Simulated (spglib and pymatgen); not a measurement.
Space group P6₃/mmc (No. 194); a = b = 5.692 Å, c = 9.743 Å, α = β = 90.00°, γ = 120.00°

```csv
atom,site,symmetry,x,y,z
K,4f,3m.,0.6667,0.3333,0.0614
Au,6h,mm2,0.1675,0.3350,0.2500
Au,2a,-3m.,0.0000,0.0000,0.0000
```

Problem. Which reflections appear in the electron diffraction pattern down [112]?

Solution. one of each Friedel pair, out to 0.95 1/Å (kinematic intensities, thin crystal, no double diffraction; above 0.5 % of the strongest):

```tsv
hkl	g (1/Å)	d (Å)	I (%)
1 -1 0	0.203	4.929	18
2 -2 0	0.406	2.465	11
2 0 -1	0.419	2.389	100
0 2 -1	0.419	2.389	100
3 -1 -1	0.546	1.830	2.7
1 -3 1	0.546	1.830	2.7
3 -3 0	0.609	1.643	4.6
2 2 -2	0.732	1.366	10
4 -4 0	0.811	1.232	3.0
4 0 -2	0.837	1.195	18
0 4 -2	0.837	1.195	18
5 -3 -1	0.890	1.123	1.4
3 -5 1	0.890	1.123	1.4
5 -1 -2	0.952	1.050	17
1 -5 2	0.952	1.050	17
```

Structure: Materials Project mp-30401, relaxed with DFT. Analysis: spglib and pymatgen, 0.01 Å.
